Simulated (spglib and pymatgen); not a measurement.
```
CELL_PARAMETERS angstrom
     -2.17658     2.17658     8.14266
      2.17658    -2.17658     8.14266
      2.17658     2.17658    -8.14266
ATOMIC_POSITIONS crystal
  La 0.32311 0.32311 0.00000
  La 0.67689 0.67689 0.00000
  Sc 0.50000 0.00000 0.50000
  Sc 0.00000 0.50000 0.50000
  Si 0.11809 0.11809 0.00000
  Si 0.88191 0.88191 0.00000
```

Q: Give the reciprocal lattice vectors (with 2π) and the volume of the Brillouin zone.

A: rows in 1/Å:
```
0.0000  1.4434  0.3858
1.4434  0.0000  0.3858
1.4434  1.4434  0.0000
```

Zone volume 1.608 Å⁻³.

Q: How many irreducible k-points remain of a Γ-centred 11×11×11 mesh, with time reversal?

A: 126 of 1331.

Coordinates from mp-1024951 of the Materials Project (computed, not measured). By spglib and pymatgen, symprec 0.01 Å.
